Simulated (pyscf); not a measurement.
Structures and frequencies: ωB97X-D3(BJ)/def2-SVP in PySCF.

Question: What is the homolytic dissociation enthalpy (298 K, ωB97M-D3(BJ)/def2-TZVP) of the N–Si bond of `[CH3][N]([CH3])[Si]([CH3])([CH3])[CH3]`, to H₃C–N•–CH₃ + H₃C–Si•(CH₃)–CH₃?

Answer: N–Si to H₃C–N•–CH₃ + H₃C–Si•(CH₃)–CH₃: 96.0 kcal/mol. The 7 functionals that were run give +84.3 (PBE) to +96.0 kcal/mol (ωB97M-D3(BJ)). H₃C–N•–CH₃ lies 10.2 kcal/mol over its isomer H₃C–CH•–NH₂, and others may lie lower still (electronic energy, ωB97M-D3(BJ)). Other isomers of H₃C–Si•(CH₃)–CH₃ were not searched in full and may lie lower.
